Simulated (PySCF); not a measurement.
Gas-phase reaction: 4 Cd(CH₃)₂ = 4 Cd + 4 CH₄ + C₄H₈ (cis-2-butene)

Method: PySCF energies plus ideal-gas RRHO corrections (1 bar). S°(298 K) at PBE0/def2-TZVP differs from the NASA 1993 table for C₄H₈ (cis-2-butene) (-6 J/mol/K); whether the harmonic model or the table's entry is off was not settled. † marks an energy on the PBE0/def2-TZVP geometry and frequencies; other levels use their own. MP2 and CCSD(T) freeze the core. All species are closed-shell singlets. B3LYP is the form with VWN-RPA correlation. Cd: scalar-relativistic def2 core potential, no spin-orbit coupling. Methyl groups turn as free rotors in Cd(CH₃)₂. MP2 isn't extrapolated to the basis-set limit; its ΔH°(298 K) is -272.5 kJ in def2-SVP and -242.0 kJ in def2-TZVPP. CCSD(T) isn't extrapolated to the basis-set limit. The harmonic model lacks anharmonicity and excited electronic states, which grow with temperature; levels with a mode under 35 cm⁻¹ are left out. Internal rotation in C₄H₈ (cis-2-butene) is treated as a harmonic vibration of one conformer, which makes the entropy rough.

| level | ΔE electronic, kJ | ΔH°(298 K), kJ | ΔS°(298 K), J/K | ΔG°(1000 K), kJ |
|---|---|---|---|---|
| B3LYP/def2-TZVP† | -435 | -406 | 503 | -891 |
| BLYP/def2-TZVP† | -461 | -432 | 503 | -917 |
| CCSD(T)/def2-SVP† | -368 | -339 | 503 | -824 |
| M06-2X/def2-TZVP† | -384 | -355 | 503 | -840 |
| MP2/def2-SVP† | -302 | -273 | 503 | -757 |
| MP2/def2-TZVPP† | -271 | -242 | 503 | -727 |
| PBE/def2-SVP | -333 | -306 | 499 | -788 |
| PBE0/def2-SVP† | -324 | -295 | 503 | -780 |
| PBE0/def2-TZVP | -315 | -286 | 503 | -770 |
| LDA/def2-TZVP† | -165 | -136 | 503 | -621 |
| ωB97X-V/def2-TZVP† | -247 | -218 | 503 | -703 |
ΔH° is lowest at BLYP/def2-TZVP† and highest at LDA/def2-TZVP†. No reference value is set beside these.
